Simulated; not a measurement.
Output of an unnamed-code run (abridged):

```
WARN the atoms were moved onto the symmetric positions of the space group found under crystal.symmetry.tolerance 1.0e-5 (fractional …
WARN output.stress: scf.convergence.dr2_threshold = 1e-7 eV (the SCF's general default) is looser than the 4e-10 eV advised for a printed stress (1e-10 eV for …
WARN output.stress: scf.exx.energy_threshold = 1e-6 eV is looser than the 4e-8 eV advised for a stress under a hybrid functional (1e-8 eV for each atom of the …
WARN dft: RAYON_NUM_THREADS=1 ignored (pool sized by the plan → 1); use --threads N
Pseudopotentials: kind: paw
Pseudopotential: Ga, paw, valence charge 13
Pseudopotential: N, paw, valence charge 5
davidson cushion auto → on  (no smearing: the cushion is to keep the highest requested band from converging to the state above it …
Crystal: 4 atoms, lattice volume = 43.661 Å³
Basis set: ecut = 420 eV, 845 PW (Γ), exchange–correlation on 48×48×72 points (8 copies of the dense FFT grid, shifted against one another)
Bands: 22, of which v1, the nominal top of the filled ones, is band 18 counted from 1 (17 counted from 0)
Symmetry: 12 space group operations
Space group: P63mc (ITA 186), of the structure as read, at distance tolerance 3.5e-5 Å
k-points: 16 of 147 (time reversal used)
PAW frozen core: Ga, regenerated for the run's functional, and the local potential with it
PAW frozen core: N, regenerated for the run's functional, and the local potential with it
Initial density: superposition of atomic densities (neutral atoms: chi_scale 0, normalization atom), corrected by the library's trained network
Initial wavefunctions: pseudopotential atomic-orbital guess
Eigensolver: davidson
Functional: x = pbe(κ = 0.804, μ = 0.2195149727645171), c = pbe(β = 0.06672455060314922), warm-up for x = pbe(κ = 0.804, μ = 0.2195149727645171) + 0.25 (exact − pbe) at short range (hse, ω = 0.20786987370883472 Å⁻¹), c = pbe(β = [...]
   [... inner SCF lines left out ...]
SCF 1 stopped early in 2 iterations: F = -8335.693447 eV  dr2 = 4.10e-5
Functional: x = pbe(κ = 0.804, μ = 0.2195149727645171) + 0.25 (exact − pbe) at short range (hse, ω = 0.20786987370883472 Å⁻¹), c = pbe(β = 0.06672455060314922); HSE06 as pw.x's `hse` composes it (authors' and Libxc's form: `xc: wpbeh`)
Exchange kernel: α = 0.2500, screened, ω = 0.2079 Å⁻¹, Wigner–Seitz truncation, v(0) = 1040.8691 eV·Å³, q-mesh 7×7×3, nearest image of the exchange supercell L = 15.34 Å, pair-density grid 15×15×24, without the augmentation charges, whose exchange [...]
SCF 2 stopped early in 7 iterations: F = -8336.771872 eV  dr2 = 7.81e-7
hybrid outer 1: dexx = +1.750e-2 eV, tail = 5.81e-5 eV
Exchange kernel: α = 0.2500, screened, ω = 0.2079 Å⁻¹, Wigner–Seitz truncation, v(0) = 1040.8691 eV·Å³, q-mesh 7×7×3, nearest image of the exchange supercell L = 15.34 Å, pair-density grid 15×15×24, without the augmentation charges, whose exchange [...]
SCF 3 converged in 5 iterations: F = -8336.771253 eV  dr2 = 1.17e-9
hybrid outer 2: dexx = +1.241e-6 eV, tail = 3.01e-8 eV, Δε = 3.63e-3 eV (about 9.16e-5 eV left of the loop's levels), ΔF = 6.62e-4 eV/Å (tail 2.26e-4)
hybrid SCF converged: 2 outer / 12 inner (+2 warm-up), last move |dexx| = 1.24e-6 eV, tail = 3.01e-8 eV
Stability not checked (fock_operator)
Free energy (F): -8336.771253 eV
Frozen-core exchange: fock
Harris-Foulkes:  -8336.771253 eV  (|F-HF|=1.27e-9)
Internal energy: -8336.771253 eV  (E = F + TS)
E sigma→0 (E₀):  -8336.771253 eV
Fermi energy:    9.550063 eV
--- Per-component energies (eV) ---
  E_band       = -70.046742
  E_kinetic    = 497.489437
  E_local      = -3839.932543  (includes V_loc(G=0)·N_el)
  E_nonlocal   = 949.979381
  E_hartree    = 1781.297440
  E_xc         = -208.289412
  E_vxc        = -215.800847  (∫ρ·V_xc dr)
  E_exx        = -124.432604  (= α·E_x^exact, valence–valence)
  E_paw        = -4171.264952  (= ΣΔE_a)
  E_vpaw       = -775.510855  (= ΣTr[D̂ρ^β])
  E_aug_tail   = 0.000041  (compensation charges beyond the density's cutoff)
  E_ewald      = -3221.798239
  E_core_change = 0.180199  (= ΣΔE_core)
  E_smearing   = -0.000000  (= −TS)
  E_closure    = -0.000000  (closes the sum)
  Σ components = -8336.771253   (vs F -8336.771253, Δ=0.00e0)
--- Forces (eV/Å), atoms counted from 1 ---
  atom   1  Ga     0.00000000     0.00000000    -0.00326379
  atom   2  Ga    -0.00000000    -0.00000000    -0.00326379
  atom   3  N      0.00000000     0.00000000     0.00323724
  atom   4  N     -0.00000000    -0.00000000     0.00323724
  max |Σ_I F_I| component: 5.31e-5 eV/Å
--- Stress (GPa, compression-positive) ---
        8.985207       0.000000       0.000000
        0.000000       8.985207       0.000000
        0.000000       0.000000       8.537872
  P = ⅓ Tr σ = 8.8361 GPa (88.361 kbar)
  The stress holds the Pulay correction. Without it, at fixed plane waves, as pw.x and ABINIT print it: P = 8.3580 GPa
--- Band table (eV; the first three rows and the last of 16) ---
  k-point 0: bands = ["-8.3334", "-7.5870", "-6.1497", "-6.1324", "-6.1324", "-6.0646", "-6.0646", "-5.8447", "-5.8447", "-5.7442", "-5.7442", "-4.0756", "1.6804", "8.3742", "8.3742", "9.5130", "9.5501", "9.5501", "13.0606", "15.5637", "20.7947", "21.3140"]
  k-point 1: bands = ["-8.0394", "-7.6608", "-6.1232", "-6.1232", "-6.0890", "-6.0890", "-5.9796", "-5.8126", "-5.8126", "-5.7626", "-5.7626", "-5.0679", "3.6208", "7.1359", "8.6568", "8.6568", "9.2447", "9.2447", "14.7759", "15.7140", "20.0896", "20.4551"]
  k-point 2: bands = ["-8.1411", "-7.5509", "-6.1245", "-6.1035", "-6.0496", "-6.0242", "-6.0219", "-5.8624", "-5.8455", "-5.7743", "-5.7395", "-3.9055", "2.0115", "6.9467", "7.9296", "8.1332", "9.2793", "9.3453", "14.2878", "16.6845", "19.7870", "20.4395"]
  k-point 15: bands = ["-7.4726", "-7.4511", "-6.0490", "-6.0016", "-5.9751", "-5.9255", "-5.8478", "-5.8371", "-5.7948", "-5.7836", "-3.8267", "-3.4880", "2.7901", "3.0841", "4.5933", "5.8523", "7.0926", "7.8281", "17.0994", "17.5938", "19.0186", "19.2376"]
```

The structure:

```
CELL_PARAMETERS angstrom
      3.14014     0.00000     0.00000
     -1.57007     2.71944     0.00000
      0.00000     0.00000     5.11292
ATOMIC_POSITIONS crystal
  Ga 0.66667 0.33333 0.49908
  Ga 0.33333 0.66667 0.99908
  N  0.66667 0.33333 0.87592
  N  0.33333 0.66667 0.37592
```

Q: Reconstruct the input of this run.

A: Other spellings and defaults could give the same log, and not every line can be read from it. The input that was run (DFT, HSE06, plane waves, default PAW files made with PBE):

Input for the unnamed code:
```yaml
crystal:
  lattice:
    - [3.140139, 0.000000, 0.000000]
    - [-1.570070, 2.719440, 0.000000]
    - [0.000000, 0.000000, 5.112917]
  atoms:
    - { symbol: Ga, position_ang: [1.570071, 0.906479, 2.551755] }
    - { symbol: Ga, position_ang: [-0.000002, 1.812961, 5.108213] }
    - { symbol: N, position_ang: [1.570071, 0.906479, 4.478506] }
    - { symbol: N, position_ang: [-0.000002, 1.812961, 1.922048] }
basis:
  ecutwfc: 420.0 eV
kpoints:
  mp_grid: { grid: [7, 7, 3] }
hamiltonian:
  xc: hse06
  pseudopotentials: { kind: paw }
scf:
  occupations: { method: fixed }
output:
  forces: true
  eigenvalues: true
  stress: true
```

The starting cell comes from a database of computed structures (which also holds hypothetical and non-ambient phases and stackings), without a prior relaxation at this level. Its lattice was rescaled by a random factor within 2.5 % of one. With a pressure of about 9 GPa the cell is away from its equilibrium volume at this level. The unnamed code's pressure includes its estimate of the finite-basis (Pulay) stress.

The unnamed code is an electronic-structure program.
